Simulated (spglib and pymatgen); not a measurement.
Ge(SeO3)2 in P2₁/c

Space group P2₁/c (No. 14); a = 5.077 Å, b = 6.819 Å, c = 8.835 Å, α = 90.00°, β = 124.03°, γ = 90.00°

| atom | site | symmetry | x | y | z |
|---|---|---|---|---|---|
| Ge | 2a | -1 | 0.0000 | 0.0000 | 0.0000 |
| Se | 4e | 1 | 0.6854 | 0.1743 | 0.2009 |
| O | 4e | 1 | 0.7126 | 0.1618 | 0.0142 |
| O | 4e | 1 | 0.1960 | 0.9148 | 0.2436 |
| O | 4e | 1 | 0.2843 | 0.2167 | 0.0834 |

### Question
Decompose the zone-centre vibrations into irreducible representations and say which are IR or Raman active.

### Answer
Point group 2/m, 18 atoms in the primitive cell, 54 modes. Γ = 12Ag + 12Bg + 15Au + 15Bu. Acoustic: Au + 2Bu. IR active: 14Au + 13Bu. Raman active: 12Ag + 12Bg. Silent: none. (Labels as in phonopy's character tables, standard setting.)

### Question
State what symmetry allows for the dielectric, piezoelectric and elastic tensors.

### Answer
* **Point group**: 2/m
* **Centre of inversion**: yes
* **Chiral (Sohncke) group**: no
* **Spontaneous polarisation**: forbidden
* **Dielectric tensor**: 4 independent; non-zero ε11, ε22, ε33, ε13
* **Piezoelectric tensor**: all zero
* **Elastic tensor**: 13 independent; non-zero C11, C12, C13, C15, C22, C23, C25, C33, C35, C44, C46, C55, C66

(Cartesian frame: b along y, a along x; Voigt indices.)

The structure is the DFT-relaxed one (GGA, GGA+U or r2SCAN) of Materials Project entry mp-1205339. (spglib and pymatgen; tolerance 0.01 Å.)
